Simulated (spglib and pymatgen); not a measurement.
# HoSI in Pmmn

Space group Pmmn, origin choice 1 (No. 59); a = 4.159 Å, b = 5.314 Å, c = 9.894 Å, α = β = γ = 90.00°

| atom | site | symmetry | x | y | z |
|---|---|---|---|---|---|
| Ho | 2a | mm2 | 0.0000 | 0.0000 | 0.1126 |
| S | 2b | mm2 | 0.0000 | 0.5000 | 0.0650 |
| I | 2b | mm2 | 0.5000 | 0.0000 | 0.3348 |

The cell is strained by +2 % along [100]; perpendicular directions and fractional coordinates are kept.

Q: Which space group has the crystal after this change?

A: Orthorhombic, point group mmm (order 8, from 8), Pearson symbol oP6. (No energy is implied.) Sites in one of the equivalent settings:

Space group Pmmn, origin choice 1 (No. 59); a = 4.2423 Å, b = 5.3145 Å, c = 9.8939 Å, α = β = γ = 90.00°

| atom | site | symmetry | x | y | z |
|---|---|---|---|---|---|
| Ho | 2a | mm2 | 0.0000 | 0.0000 | 0.1126 |
| S | 2b | mm2 | 0.0000 | 0.5000 | 0.0650 |
| I | 2b | mm2 | 0.5000 | 0.0000 | 0.3348 |

The structure is the DFT-relaxed one (GGA, GGA+U or r2SCAN) of Materials Project entry mp-1018731. (spglib and pymatgen; tolerance 0.01 Å.)
